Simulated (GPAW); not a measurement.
# How all numerical settings together moves the magnetism of 1 ML Co on Ag(001), 1 substrate layers

Wanted: the cheapest choice of all numerical settings together that holds the magnetic results of 1 ML Co on Ag(001), 1 substrate layers.

Calculated with GPAW 26.7.0; revPBE; plane waves with GPAW's PAW setups, scalar-relativistic.

Most raw output is cut from this account.

## 1. The structure

The cell holds 2 atoms: 1 Ag and 1 Co. Cell: a = 2.889 Å, b = 2.889 Å, c = 15.757 Å, α = 90.0°, β = 90.0°, γ = 90.0°. pseudomorphic film on the substrate's lattice, hard-sphere layer spacings, unrelaxed, 14 A of vacuum. Vacuum lies along c.

## 2. Rung 1 (280 eV, mesh 4×4×1), start ferro +

Several settings change at once from rung to rung, from a quick look to a careful run; the headings and inputs name them.

The input, order1.py:

```python
import json
import numpy as np
from ase import Atoms
from ase.parallel import paropen, parprint
from gpaw import GPAW

atoms = Atoms(['Ag', 'Co'],
    cell=[[2.888885, 0.0, 0.0],
         [0.0, 2.888885, 0.0],
         [0.0, 0.0, 15.757041]],
    scaled_positions=[[0.0, 0.0, 0.444246],
         [0.5, 0.5, 0.555754]],
    pbc=True,
    magmoms=[0.0, 2.0])
atoms.calc = GPAW(mode={'name': 'pw', 'ecut': 280},
    xc='revPBE',
    kpts={'size': (4, 4, 1), 'gamma': True},
    occupations={'name': 'fermi-dirac', 'width': 0.2},
    convergence={'density': 1e-05, 'energy': 1e-05},
    maxiter=200,
    symmetry={'tolerance': 1e-4},
    txt='order1.txt')
e = atoms.get_potential_energy(force_consistent=True)
res = {'free_energy': e, 'energy_sigma0': atoms.get_potential_energy(), 'fermi_energy': atoms.calc.get_fermi_level()}
res['moments'] = atoms.get_magnetic_moments().tolist()
res['total'] = atoms.get_magnetic_moment()
parprint('site moments (muB):', np.round(res['moments'], 3))
parprint(f"total moment: {res['total']:.3f} muB")
parprint(f'free energy: {e:.6f} eV')
atoms.calc.write('order1.gpw')
with paropen('results.json', 'w') as f:
    json.dump(res, f)
```

The run is started by

```
$ OMP_NUM_THREADS=1 mpirun -n 2 gpaw python order1.py > order1.log
```

Run time: 7 s. Hardware: 2 MPI ranks of Arm Neoverse V2, shared host; peak memory 0.35 GiB; 14 s of CPU time.

Numbers from this step:

```
magnetization  : 1.788 μB
final state    : ferromagnetic
largest moment : 1.818 μB
```

After 18 cycles the largest moment stands at 1.82 μB.

## 3. Rung 1 (280 eV, mesh 4×2×1), start antiferro q=(0,1/2,0) +-

The second start gives the energy difference between the two end states, the quantity that is followed up the ladder. Its q is in fractions of the reciprocal vectors of the first run's cell.

The input, order2.py:

```python
import json
import numpy as np
from ase import Atoms
from ase.parallel import paropen, parprint
from gpaw import GPAW

atoms = Atoms(['Ag', 'Ag', 'Co', 'Co'],
    cell=[[2.888885, 0.0, 0.0],
         [0.0, 5.77777, 0.0],
         [0.0, 0.0, 15.757041]],
    scaled_positions=[[0.0, 0.0, 0.444246],
         [0.0, 0.5, 0.444246],
         [0.5, 0.25, 0.555754],
         [0.5, 0.75, 0.555754]],
    pbc=True,
    magmoms=[0.0, 0.0, 2.0, -2.0])
atoms.calc = GPAW(mode={'name': 'pw', 'ecut': 280},
    xc='revPBE',
    kpts={'size': (4, 2, 1), 'gamma': True},
    occupations={'name': 'fermi-dirac', 'width': 0.2},
    convergence={'density': 1e-05, 'energy': 1e-05},
    maxiter=200,
    symmetry={'tolerance': 1e-4},
    txt='order2.txt')
e = atoms.get_potential_energy(force_consistent=True)
res = {'free_energy': e, 'energy_sigma0': atoms.get_potential_energy(), 'fermi_energy': atoms.calc.get_fermi_level()}
res['moments'] = atoms.get_magnetic_moments().tolist()
res['total'] = atoms.get_magnetic_moment()
parprint('site moments (muB):', np.round(res['moments'], 3))
parprint(f"total moment: {res['total']:.3f} muB")
parprint(f'free energy: {e:.6f} eV')
atoms.calc.write('order2.gpw')
with paropen('results.json', 'w') as f:
    json.dump(res, f)
```

The run is started by

```
$ OMP_NUM_THREADS=1 mpirun -n 2 gpaw python order2.py > order2.log
```

Run time: 25 s. Hardware: 2 MPI ranks; peak memory 0.42 GiB.

Spin moment in the augmentation sphere by atom:

| atom | spin moment in the augmentation sphere (μB) |
| --- | --- |
| Ag1 | 0.00 |
| Ag2 | 0.00 |
| Co3 | 1.79 |
| Co4 | -1.79 |

Numbers from this step:

```
magnetization : 0 μB
final state   : antiferromagnetic
```

This start lies +74.7 meV a seeded atom from the first; its largest moment is 1.79 μB.

## 4. Rung 2 (380 eV, mesh 6×6×1), start ferro +

order1.py is the script of step 2 with these lines changed:

```diff
@@ -14,6 +14,6 @@
     magmoms=[0.0, 2.0])
-atoms.calc = GPAW(mode={'name': 'pw', 'ecut': 280},
+atoms.calc = GPAW(mode={'name': 'pw', 'ecut': 380},
     xc='revPBE',
-    kpts={'size': (4, 4, 1), 'gamma': True},
-    occupations={'name': 'fermi-dirac', 'width': 0.2},
+    kpts={'size': (6, 6, 1), 'gamma': True},
+    occupations={'name': 'fermi-dirac', 'width': 0.15},
     convergence={'density': 1e-05, 'energy': 1e-05},
```

The run is started by

```
$ OMP_NUM_THREADS=1 mpirun -n 2 gpaw python order1.py > order1.log
```

Wall time 14 s (2 MPI ranks); peak memory 0.39 GiB.

This step gave:

| Property | Result |
| --- | --- |
| magnetization | 1.909 μB |
| final state | ferromagnetic |
| largest moment | 1.904 μB |

The largest moment moves by +0.09 μB from rung 1, at 1.9 times its CPU time.

## 5. Rung 2 (380 eV, mesh 6×3×1), start antiferro q=(0,1/2,0) +-

order2.py is the script of step 3 with these lines changed:

```diff
@@ -16,6 +16,6 @@
     magmoms=[0.0, 0.0, 2.0, -2.0])
-atoms.calc = GPAW(mode={'name': 'pw', 'ecut': 280},
+atoms.calc = GPAW(mode={'name': 'pw', 'ecut': 380},
     xc='revPBE',
-    kpts={'size': (4, 2, 1), 'gamma': True},
-    occupations={'name': 'fermi-dirac', 'width': 0.2},
+    kpts={'size': (6, 3, 1), 'gamma': True},
+    occupations={'name': 'fermi-dirac', 'width': 0.15},
     convergence={'density': 1e-05, 'energy': 1e-05},
```

The run is started by

```
$ OMP_NUM_THREADS=1 mpirun -n 2 gpaw python order2.py > order2.log
```

Run time: 62 s. Hardware: 2 MPI ranks; peak memory 0.5 GiB; 2 min of CPU time.

This step gave:

| Property | Result |
| --- | --- |
| magnetization | 0 μB |
| final state | antiferromagnetic |
| largest moment | 1.885 μB |

This start lies +92.7 meV a seeded atom from the first, a change of +18.0 meV since rung 1; its largest moment is 1.89 μB.

## 6. Rung 3 (500 eV, mesh 8×8×1), start ferro +

order1.py is the script of step 4 with these lines changed:

```diff
@@ -14,6 +14,6 @@
     magmoms=[0.0, 2.0])
-atoms.calc = GPAW(mode={'name': 'pw', 'ecut': 380},
+atoms.calc = GPAW(mode={'name': 'pw', 'ecut': 500},
     xc='revPBE',
-    kpts={'size': (6, 6, 1), 'gamma': True},
-    occupations={'name': 'fermi-dirac', 'width': 0.15},
+    kpts={'size': (8, 8, 1), 'gamma': True},
+    occupations={'name': 'fermi-dirac', 'width': 0.1},
     convergence={'density': 1e-05, 'energy': 1e-05},
```

The run is started by

```
$ OMP_NUM_THREADS=1 mpirun -n 2 gpaw python order1.py > order1.log
```

Wall time 49 s (2 MPI ranks); peak memory 0.45 GiB.

Read from the output:

* magnetization: 1.860 μB
* final state: ferromagnetic
* largest moment: 1.900 μB

The largest moment is that of rung 2, at 3.6 times its CPU time.

## 7. Rung 3 (500 eV, mesh 8×4×1), start antiferro q=(0,1/2,0) +-

order2.py is the script of step 5 with these lines changed:

```diff
@@ -16,6 +16,6 @@
     magmoms=[0.0, 0.0, 2.0, -2.0])
-atoms.calc = GPAW(mode={'name': 'pw', 'ecut': 380},
+atoms.calc = GPAW(mode={'name': 'pw', 'ecut': 500},
     xc='revPBE',
-    kpts={'size': (6, 3, 1), 'gamma': True},
-    occupations={'name': 'fermi-dirac', 'width': 0.15},
+    kpts={'size': (8, 4, 1), 'gamma': True},
+    occupations={'name': 'fermi-dirac', 'width': 0.1},
     convergence={'density': 1e-05, 'energy': 1e-05},
```

The run is started by

```
$ OMP_NUM_THREADS=1 mpirun -n 2 gpaw python order2.py > order2.log
```

The job ended after 2.3 min (2 MPI ranks; peak memory 0.65 GiB; 4.6 min of CPU time).

Numbers from this step:

- magnetization: 0 μB
- final state: antiferromagnetic
- largest moment: 1.903 μB

This start lies +93.8 meV a seeded atom from the first, a change of +1.1 meV since rung 2; its largest moment is 1.90 μB.

## 8. Rung 4 (700 eV, mesh 12×12×1), start ferro +

order1.py is the script of step 6 with these lines changed:

```diff
@@ -14,6 +14,6 @@
     magmoms=[0.0, 2.0])
-atoms.calc = GPAW(mode={'name': 'pw', 'ecut': 500},
+atoms.calc = GPAW(mode={'name': 'pw', 'ecut': 700},
     xc='revPBE',
-    kpts={'size': (8, 8, 1), 'gamma': True},
-    occupations={'name': 'fermi-dirac', 'width': 0.1},
+    kpts={'size': (12, 12, 1), 'gamma': True},
+    occupations={'name': 'fermi-dirac', 'width': 0.05},
     convergence={'density': 1e-05, 'energy': 1e-05},
```

The run is started by

```
$ OMP_NUM_THREADS=1 mpirun -n 2 gpaw python order1.py > order1.log
```

Elapsed: 89 s, on 2 MPI ranks; peak memory 0.61 GiB; 3 min of CPU time.

Read from the output:

```
magnetization  : 1.935 μB
final state    : ferromagnetic
largest moment : 1.962 μB
```

The largest moment moves by +0.06 μB from rung 3, at 1.8 times its CPU time.

## 9. Rung 4 (700 eV, mesh 12×6×1), start antiferro q=(0,1/2,0) +-

order2.py is the script of step 7 with these lines changed:

```diff
@@ -16,6 +16,6 @@
     magmoms=[0.0, 0.0, 2.0, -2.0])
-atoms.calc = GPAW(mode={'name': 'pw', 'ecut': 500},
+atoms.calc = GPAW(mode={'name': 'pw', 'ecut': 700},
     xc='revPBE',
-    kpts={'size': (8, 4, 1), 'gamma': True},
-    occupations={'name': 'fermi-dirac', 'width': 0.1},
+    kpts={'size': (12, 6, 1), 'gamma': True},
+    occupations={'name': 'fermi-dirac', 'width': 0.05},
     convergence={'density': 1e-05, 'energy': 1e-05},
```

The run is started by

```
$ OMP_NUM_THREADS=1 mpirun -n 2 gpaw python order2.py > order2.log
```

It took 15 min on 2 MPI ranks; peak memory 1.1 GiB; 31 min of CPU time.

Read from the output:

* magnetization: 0 μB
* final state: antiferromagnetic
* largest moment: 1.914 μB

This start lies +154.2 meV a seeded atom from the first, a change of +60.4 meV since rung 3; its largest moment is 1.91 μB.

## 10. The rungs together

Ladder, by row:

| rung | cutoff (eV) | mesh | smearing (eV) | state from the first start | state from the second start | second less first (meV a seeded atom) | moment, first (μB) | moment, second (μB) | CPU time (s) |
| --- | --- | --- | --- | --- | --- | --- | --- | --- | --- |
| 1 | 280 | 4x4x1 | 0.2 | ferromagnetic | antiferromagnetic | 74.73 | 1.818 | 1.79 | 64.26 |
| 2 | 380 | 6x6x1 | 0.15 | ferromagnetic | antiferromagnetic | 92.69 | 1.904 | 1.885 | 150.1 |
| 3 | 500 | 8x8x1 | 0.1 | ferromagnetic | antiferromagnetic | 93.83 | 1.9 | 1.903 | 375.8 |
| 4 | 700 | 12x12x1 | 0.05 | ferromagnetic | antiferromagnetic | 154.2 | 1.962 | 1.914 | 2010 |

## 11. Results

```yaml
range_of_the_moment_in_the_table_first_start: 1.82 to 1.96 μB
range_of_cpu_time: 64 s to 33 min
range_of_the_energy_difference: 74.7 to 154 meV a seeded atom
```

What this shows: Only the last rung can serve as the reference, and the rung before it is still 60 meV away, so convergence is not shown. The first start ends lower on every rung of the table; whether functional and cell give the true order is another question. The largest step comes last, so convergence is not shown.

[Logs and program files are shortened in this print: banners, set-up blocks, solver, clock and traceback lines can be left out without a mark of their own.]

[Logs are printed without paths, hosts, clocks, repeated set-up lines and the standing remarks that a program may print on its own settings, such as how far it seeks lower states.]

[Hosts, paths, dates, database ids (printed as entryN), source tags and the programs' standing remarks are cut or masked in the printed files.]

[Where a cell is said to come from a database of computed structures, the database is the Materials Project.]
